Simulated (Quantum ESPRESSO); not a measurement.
# BeTe (changed cell): field gradients at the nuclei

```
CELL_PARAMETERS angstrom
      3.99664     0.00000     0.00000
     -1.99832     3.46119     0.00000
      0.00000     0.00000     6.58677
ATOMIC_POSITIONS crystal
  Be 0.66667 0.33333 0.49436
  Be 0.33333 0.66667 0.99436
  Te 0.66667 0.33333 0.87457
  Te 0.33333 0.66667 0.37457
```
The cell was made here from a computed Materials Project entry: Be1 and its equivalents moved by 0.04 Å along (0.00, 0.00, -1.00), space group kept. The parent is BeTe in P6₃mc; whether this form has been observed was not checked. Stability against distortions was not tested.

Convention: |Vzz| is the largest principal value, η_Q = (Vxx − Vyy)/Vzz, |C_Q| = |eQVzz/h|. Cores are frozen. Te had no test against all-electron runs. Spin–orbit coupling is left out, a limit on Te.

Quadrupole moments taken as inputs (sizes, barn, from the tables of PySCF and pymatgen): ⁹Be 0.0529.

Q: What do the calculations give at each independent site (field gradients by a PBE PAW density (pw.x of a modified build of Quantum ESPRESSO, JTH datasets) with the all-electron reconstruction of Petrilli and co-workers, 20 Ha, k-mesh 7×7×4 through Γ)?

A: 
```csv
site,site symmetry,Vzz (a.u.),η_Q,∣C_Q∣ (MHz)
"Be (atoms 1, 2)",3m,under 0.02,–,under 0.25 (⁹Be)
"Te (atoms 3, 4)",3m,0.082,0.00,–
```
